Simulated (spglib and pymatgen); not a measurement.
```cif
data_I6O18Tl4
_chemical_formula_sum 'Tl4 I6 O18'
_space_group_name_H-M_alt 'P-1'
_space_group_IT_number 2
_space_group_name_Hall '-P 1'
_cell_length_a 7.09745
_cell_length_b 7.12020
_cell_length_c 10.61475
_cell_angle_alpha 87.494
_cell_angle_beta 72.575
_cell_angle_gamma 72.020
loop_
_space_group_symop_operation_xyz
  'x, y, z'
  '-x, -y, -z'
loop_
_atom_site_label
_atom_site_type_symbol
_atom_site_symmetry_multiplicity
_atom_site_Wyckoff_symbol
_atom_site_fract_x
_atom_site_fract_y
_atom_site_fract_z
_atom_site_occupancy
Tl1 Tl 1 c 0.00000 0.50000 0.00000 1
Tl2 Tl 2 i 0.16340 0.53710 0.59780 1
Tl3 Tl 1 d 0.50000 0.00000 0.00000 1
I1 I 2 i 0.58960 0.05090 0.63010 1
I2 I 2 i 0.44660 0.46690 0.19190 1
I3 I 2 i 0.03690 0.02450 0.81000 1
O1 O 2 i 0.33910 0.05990 0.60900 1
O2 O 2 i 0.58560 0.30100 0.58810 1
O3 O 2 i 0.08010 0.71020 0.18360 1
O4 O 2 i 0.04180 0.04860 0.32200 1
O5 O 2 i 0.71520 0.35360 0.18810 1
O6 O 2 i 0.32230 0.33760 0.32470 1
O7 O 2 i 0.43470 0.32880 0.05240 1
O8 O 2 i 0.15600 0.04600 0.04970 1
O9 O 2 i 0.46620 0.11890 0.80870 1
```

Problem. Compute the powder pattern for Mo Kα radiation (λ = 0.71073 Å).

Solution. Simulated powder pattern, Mo Kα, λ = 0.71073 Å (kinematic, ideal powder, no thermal factors, no anomalous dispersion; the 30 strongest lines at most, above 1 %, up to 2θ = 45°):

```csv
2θ (°),d (Å),I/Imax (%),hkl
10.01,4.074,10,(1 -1 0)
11.37,3.587,16,(1 -1 2)
11.98,3.406,100,(1 1 -2)
12.07,3.381,92,(020)
12.09,3.375,68,(201)
12.68,3.219,25,(200)
12.69,3.215,99,(113)
12.93,3.156,13,(021)
13.89,2.939,52,(1 -1 3)
14.20,2.875,35,(-1 1 2)
14.23,2.870,56,(221)
19.47,2.102,34,(1 3 -2)+(0 -3 2)
19.59,2.089,10,(2 -2 1)
19.72,2.075,15,(3 1 -1)
20.09,2.037,15,(2 -2 0)
20.24,2.023,29,(005)
20.39,2.008,24,(314)
20.58,1.990,26,(133)
21.75,1.884,13,(3 -1 3)+(3 -1 0)
22.82,1.797,14,(1 -3 3)+(315)
23.05,1.778,19,(0 -2 5)
23.14,1.772,13,(3 3 -1)
23.23,1.765,11,(3 -1 4)+(-3 1 1)
23.56,1.741,18,(241)
23.83,1.721,16,(206)+(116)
24.09,1.703,12,(2 2 -4)
24.19,1.696,9.4,(025)
24.28,1.690,17,(334)+(142)
24.58,1.669,10,(401)+(-1 1 5)
25.54,1.608,15,(226)
```

Structure: Materials Project mp-978990, relaxed with DFT. Worked out with spglib and pymatgen to 0.01 Å.
